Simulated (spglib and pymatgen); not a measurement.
**Ta9(FeS3)2: a form to analyse**

A powder of Ta₉(FeS₃)₂ is hexagonal.

Simulated powder pattern, Cu Kα, λ = 1.54184 Å (kinematic, ideal powder, no thermal factors, no anomalous dispersion; the 18 strongest lines at most, above 1 %, up to 2θ = 90°):

| 2θ (°) | I/Imax (%) |
|---|---|
| 9.96 | 100 |
| 26.56 | 8.1 |
| 32.32 | 4.8 |
| 33.90 | 33 |
| 35.01 | 6.3 |
| 36.49 | 32 |
| 38.30 | 54 |
| 40.65 | 23 |
| 41.01 | 9.8 |
| 44.82 | 24 |
| 55.85 | 8.6 |
| 57.82 | 6.4 |
| 61.11 | 8.6 |
| 62.09 | 8.8 |
| 64.98 | 13 |
| 68.58 | 11 |
| 71.34 | 9.0 |
| 76.00 | 6.8 |

Task: Assign Miller indices and find the cell.

Result: Centring P, a = b = 10.2518 Å, c = 3.2921 Å, α = β = 90.00°, γ = 120.00°. Lines: 9.96° (1 0 -1 0), 26.56° (2 1 -3 0), 32.32° (1 1 -2 1), 33.90° (2 0 -2 1), 35.01° (2 2 -4 0), 36.49° (3 1 -4 0), 38.30° (2 1 -3 1), 40.65° (4 0 -4 0), 41.01° (3 0 -3 1), 44.82° (2 2 -4 1), 55.85° (0002), 57.82° (5 1 -6 0), 61.11° (3 3 -6 1), 62.09° (4 2 -6 1), 64.98° (5 1 -6 1), 68.58° (3 1 -4 2), 71.34° (4 0 -4 2), 76.00° (6 1 -7 1). The structure behind the pattern has space group P-62m (No. 189); the lines alone need not fix it.

Structure: Materials Project mp-615821, relaxed with DFT. Analysis: spglib and pymatgen, 0.01 Å.
